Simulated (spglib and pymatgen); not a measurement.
```
CELL_PARAMETERS angstrom
      7.67170     0.00000     0.00000
      0.00000    12.79576     0.00000
     -2.26803     0.00000     7.04421
ATOMIC_POSITIONS crystal
  Bi 0.99848 0.66672 0.49633
  Bi 0.00152 0.33328 0.50367
  Bi 0.00152 0.16672 0.00367
  Bi 0.99848 0.83328 0.99633
  Br 0.76801 0.81906 0.24208
  Br 0.23199 0.18094 0.75792
  Br 0.23199 0.31906 0.25792
  Br 0.76801 0.68094 0.74208
  Br 0.76936 0.49860 0.28830
  Br 0.23064 0.50140 0.71170
  Br 0.23064 0.99860 0.21170
  Br 0.76936 0.00140 0.78830
  Br 0.22690 0.67903 0.24833
  Br 0.77310 0.32097 0.75167
  Br 0.77310 0.17903 0.25167
  Br 0.22690 0.82097 0.74833
```

Give it as an XYZ file.


```xyz
16
Lattice="7.6717 0.0000 0.0000 0.0000 12.7958 0.0000 -2.2680 0.0000 7.0442" Properties=species:S:1:pos:R:3 pbc="T T T"
Bi     6.5344     8.5312     3.4963
Bi    -1.1307     4.2646     3.5480
Bi     0.0033     2.1333     0.0259
Bi     5.4003    10.6625     7.0184
Br     5.3429    10.4805     1.7053
Br     0.0608     2.3153     5.3390
Br     1.1948     4.0826     1.8168
Br     4.2089     8.7131     5.2274
Br     5.2484     6.3800     2.0308
Br     0.1552     6.4158     5.0134
Br     1.2893    12.7778     1.4913
Br     4.1144     0.0179     5.5530
Br     1.1775     8.6887     1.7493
Br     4.2262     4.1071     5.2949
Br     5.3602     2.2908     1.7728
Br     0.0435    10.5049     5.2714
```

Structure: Materials Project mp-2913080, relaxed with DFT. Worked out with spglib and pymatgen to 0.01 Å.
